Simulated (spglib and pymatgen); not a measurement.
This cell was written in a non-standard basis with a shifted origin.

```xyz
20
Lattice="-9.0166 -7.0819 4.4068 -12.6473 -2.0722 1.5837 -8.5486 -6.8020 -1.0768" Properties=species:S:1:pos:R:3 pbc="T T T"
Bi   -16.1474    -6.3633     1.7578
Bi   -19.2207   -11.7126     3.9913
Bi   -20.5304    -9.8509     1.2057
Bi   -12.5402    -6.6270     2.0522
Bi   -18.6624    -8.1344     4.2216
Bi   -15.0551    -8.3981     4.5161
Cl    -9.2776    -6.3446     2.3451
Cl   -13.5519    -9.7456     1.8066
Cl    -2.7376    -0.9703     0.4086
Cl    -6.8010    -4.6370    -0.1253
Li   -17.3245    -9.3853     1.5030
Li   -22.4266   -12.1781     3.6940
O    -12.0925    -4.7574     0.8223
O    -16.7202    -8.1480     3.0232
O    -14.4824    -6.6134     3.2506
O    -16.4826    -8.0059     0.2399
O    -14.2519    -6.4756     0.5503
O    -20.8716   -11.6972     2.4458
O    -10.0934    -2.9221     1.0447
O    -18.8795    -9.8662     2.7512
```

### Question
Reduce this cell to its standard setting and name the space group.

### Answer
Orthorhombic, point group mmm, Pearson symbol oS40; the primitive cell holds 20 atoms. Sites, in one of the equivalent choices of origin:

Space group Cmcm (No. 63); a = 5.511 Å, b = 12.435 Å, c = 10.978 Å, α = 90.00°, β = 90.00°, γ = 90.00°

| atom | site | symmetry | x | y | z |
|---|---|---|---|---|---|
| Li | 4c | m2m | 0.0000 | 0.2116 | 0.7500 |
| Bi | 8f | m.. | 0.0000 | 0.3428 | 0.0064 |
| Bi | 4c | m2m | 0.0000 | 0.1456 | 0.2500 |
| Cl | 4c | m2m | 0.0000 | 0.5136 | 0.2500 |
| Cl | 4a | 2/m.. | 0.0000 | 0.0000 | 0.0000 |
| O | 16h | 1 | 0.2462 | 0.2423 | 0.1237 |

Coordinates from mp-754206 of the Materials Project (computed, not measured). Worked out with spglib and pymatgen to 0.01 Å.
